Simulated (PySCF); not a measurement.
Gas-phase reaction: InBr3 + 2 InH3 → 3 H2 + 3 InBr

Computed with PySCF and rigid-rotor harmonic-oscillator thermochemistry at 1 bar. † marks an energy on the PBE0/def2-TZVP geometry and frequencies; other levels use their own. CCSD(T) freezes the core. All species are closed-shell singlets. B3LYP is the form with VWN-RPA correlation. In: scalar-relativistic def2 core potential, no spin-orbit coupling. Br: all electrons, no relativistic terms. InH3: computed as isolated molecules; such fragments, hydroxides, amides, oligomers or adducts are transient or little studied in the gas. CCSD(T) isn't extrapolated to the basis-set limit; its ΔH°(298 K) is -212.8 kJ in def2-SVP and -228.1 kJ in def2-TZVPP. The harmonic model lacks anharmonicity and excited electronic states, which grow with temperature; levels with a mode under 35 cm⁻¹ are left out. Soft modes under 120 cm⁻¹ make the harmonic entropy rough for InBr3.

ΔH° and ΔS° at 298 K: B3LYP/def2-TZVP† -312 kJ, 338 J/K; CCSD(T)/def2-SVP† -213 kJ, 338 J/K; M06-2X/def2-TZVP† -266 kJ, 338 J/K; PBE/def2-SVP -263 kJ, 336 J/K; PBE0/def2-TZVP -232 kJ, 338 J/K; LDA/def2-TZVP† -166 kJ, 338 J/K.

### Question
With the heat capacities included, give log10 K (1 bar) at 600, 800, 1000, 1200, 1400 K from B3LYP/def2-TZVP†, CCSD(T)/def2-SVP†, M06-2X/def2-TZVP†, PBE/def2-SVP, PBE0/def2-TZVP, LDA/def2-TZVP†.

### Answer
```csv
T (K),B3LYP/def2-TZVP†,CCSD(T)/def2-SVP†,M06-2X/def2-TZVP†,PBE/def2-SVP,PBE0/def2-TZVP,LDA/def2-TZVP†
600,44.9,36.3,40.9,40.6,38.0,32.2
800,38.2,31.7,35.2,34.9,33.0,28.7
1000,34.1,28.9,31.7,31.4,30.0,26.5
1200,31.4,27.0,29.3,29.1,27.9,25.0
1400,29.3,25.6,27.6,27.4,26.4,23.9
```
